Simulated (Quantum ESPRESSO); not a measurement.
Cs3InI6, space group Fm-3m (No. 225):

```yaml
crystal:
  lattice:
    - [0.00000, 6.56805, 6.56805]
    - [6.56805, 0.00000, 6.56805]
    - [6.56805, 6.56805, 0.00000]
  atoms:
    - { symbol: Cs, position: [0.75000, 0.75000, 0.75000] }
    - { symbol: Cs, position: [0.25000, 0.25000, 0.25000] }
    - { symbol: Cs, position: [0.50000, 0.50000, 0.50000] }
    - { symbol: In, position: [0.00000, 0.00000, 0.00000] }
    - { symbol: I, position: [0.77579, 0.22421, 0.22421] }
    - { symbol: I, position: [0.22421, 0.77579, 0.77579] }
    - { symbol: I, position: [0.22421, 0.77579, 0.22421] }
    - { symbol: I, position: [0.77579, 0.22421, 0.77579] }
    - { symbol: I, position: [0.22421, 0.22421, 0.77579] }
    - { symbol: I, position: [0.77579, 0.77579, 0.22421] }
```
The geometry is a computed Materials Project entry, not a measured one. It is Cs3InI6 in Fm-3m; whether this form has been observed was not checked. Stability against distortions was not tested.

```json
[
 {"site": "Cs1", "Wyckoff letter": "c", "site symmetry": "-43m"},
 {"site": "Cs2", "Wyckoff letter": "b", "site symmetry": "m-3m"},
 {"site": "In", "Wyckoff letter": "a", "site symmetry": "m-3m"},
 {"site": "I", "Wyckoff letter": "e", "site symmetry": "4mm"}
]
```

Cores are frozen. I had no test against all-electron runs. Spin–orbit coupling is left out, a limit on I.

Question: Where does symmetry force the field gradient to vanish or to be axial, and what does the PAW reconstruction of the field gradient on a scalar-relativistic PBE ground state (a modified build of Quantum ESPRESSO, JTH datasets) give?

Answer: 
```json
[
 {"site": "Cs1", "by symmetry": "vanishes (cubic site)", "Vzz (a.u.)": "0", "η_Q": "–"},
 {"site": "Cs2", "by symmetry": "vanishes (cubic site)", "Vzz (a.u.)": "0", "η_Q": "–"},
 {"site": "In", "by symmetry": "vanishes (cubic site)", "Vzz (a.u.)": "0", "η_Q": "–"},
 {"site": "I", "by symmetry": "axial, η = 0 (an axis of order 3 or more)", "Vzz (a.u.)": "4.011", "η_Q": "0.00"}
]
```
